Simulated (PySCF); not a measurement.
Gas-phase reaction: TeF6 + H2 = TeF4 + 2 HF

Computed with PySCF and rigid-rotor harmonic-oscillator thermochemistry at 1 bar. † marks an energy on the PBE0/def2-TZVP geometry and frequencies. MP2 freezes the core. All species are closed-shell singlets. Te: scalar-relativistic def2 core potential, no spin-orbit coupling. MP2 isn't extrapolated to the basis-set limit.

```
level               ΔH°(298 K), kJ
------------------  --------------
HF/def2-TZVP†                  ___
M06-2X/def2-TZVP†              -73
MP2/def2-TZVPP†                ___
PBE/def2-TZVP†                 ___
PBE0/def2-SVP†                -149
ωB97M-V/def2-TZVP†             -97
```

Task: Some entries are withheld; supply them.

Result: 
- HF/def2-TZVP†, ΔH°(298 K), kJ: -108
- MP2/def2-TZVPP†, ΔH°(298 K), kJ: -119
- PBE/def2-TZVP†, ΔH°(298 K), kJ: -117
